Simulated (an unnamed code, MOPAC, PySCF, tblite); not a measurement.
Interaction energy of CH2O ··· Na+ (SMILES C=O and [Na+]) (charge +1). Monomers: optimised at B3LYP-D3(BJ) (def2-TZVP), held rigid. Orientation: lowest of the rigid-body minima from ten starts at GFN2-xTB (searched outside a hard wall at short contacts). R is the distance of the centres of mass, along which the second monomer moves. The shortest distances reach bonding range, where SAPT0 and rigid monomers are unreliable.

Methods: GFN2-xTB (tblite); RKS-BP86/6-31G* = restricted BP86/6-31G*, spherical d, no counterpoise correction in PySCF; PM7, restricted, heats of formation (MOPAC); CCSD(T)/aug-cc-pVTZ = CCSD(T) on RHF/aug-cc-pVTZ, frozen orbitals C 1 H 0 Na 1 O 1, counterpoise-corrected (unnamed code).

Interaction energies in kcal/mol; the last columns give the difference from CCSD(T):

```tsv
R / Å	GFN2-xTB	RKS-BP86/6-31G*	PM7	CCSD(T)/aug-cc-pVTZ	GFN2-xTB − CCSD(T)/aug-cc-pVTZ	RKS-BP86/6-31G* − CCSD(T)/aug-cc-pVTZ	PM7 − CCSD(T)/aug-cc-pVTZ
2.72	-30.84	-25.57	-25.76	-23.26	-7.58	-2.31	-2.50
2.84	-30.11	-25.79	-27.13	-23.66	-6.46	-2.14	-3.48
3.06	-28.38	-23.97	-25.31	-22.12	-6.26	-1.85	-3.19
3.41	-25.55	-19.45	-19.99	-18.09	-7.45	-1.36	-1.90
3.67	-22.96	-16.34	-16.71	-15.34	-7.62	-1.00	-1.37
4.16	-18.50	-11.83	-12.47	-11.41	-7.09	-0.42	-1.06
4.86	—	-7.91	-9.01	-7.93	—	0.02	-1.08
5.97	-10.77	-4.80	-6.00	-5.01	-5.76	0.21	-0.99
7.20	—	-2.99	-3.99	-3.35	—	0.35	-0.64
```

GFN2-xTB is furthest from CCSD(T)/aug-cc-pVTZ at 3.67 (-7.62 kcal/mol, below); its mean absolute difference over the points is 6.89 kcal/mol.

RKS-BP86/6-31G* is furthest from CCSD(T)/aug-cc-pVTZ at 2.72 (-2.31 kcal/mol, below); its mean absolute difference over the points is 1.07 kcal/mol.

PM7 is furthest from CCSD(T)/aug-cc-pVTZ at 2.84 (-3.48 kcal/mol, below); its mean absolute difference over the points is 1.80 kcal/mol.

Dashes: no converged value, or the column stops at the first point that the program doubted or that broke a chosen test of continuity, which isn't proof of a fault.
